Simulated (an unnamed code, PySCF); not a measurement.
Process, species as SMILES: FC(F)(F)Br + 4 [H][H] (H2) → Br (HBr) + C (CH4) + 3 F (HF)
Geometries: B3LYP-D3(BJ)/def2-TZVP minima from the unnamed code. Frequencies are from the unnamed code or PySCF.

Quantity: energy of full hydrogenation (enthalpy at 298 K, with B3LYP-D3(BJ) rigid-rotor harmonic-oscillator terms), in kcal/mol. Cores are frozen in the correlated levels unless marked. No spin-orbit coupling. Frozen are the shells of the preceding noble gas and the d and f shells that filled before the atom's block. No relativistic terms. CBS(X,Y): correlation extrapolated as X^-3; Hartree-Fock from the larger set.

From measured enthalpies of formation at 298 K: -66.0 kcal/mol (FC(F)(F)Br -155.9, ATcT 1.112; [H][H] (H2) 0.0, ATcT 1.112; Br (HBr) -8.6, ATcT 1.112; C (CH4) -17.8, ATcT 1.112; F (HF) -65.2, ATcT 1.112). It holds spin-orbit effects, which the calculations lack, and core correlation, which the frozen-core levels lack.

Rank these levels by their absolute error against the measured value, smallest first: CCSD(T)/CBS(cc-pVTZ,cc-pVQZ) (unnamed code); HF/6-31G* (unnamed code); MP2/cc-pVQZ (unnamed code).

CCSD(T)/CBS(cc-pVTZ,cc-pVQZ) (-66.9 kcal/mol, error -0.9), MP2/cc-pVQZ (-68.3 kcal/mol, error -2.3), HF/6-31G* (-49.3 kcal/mol, error 16.7)
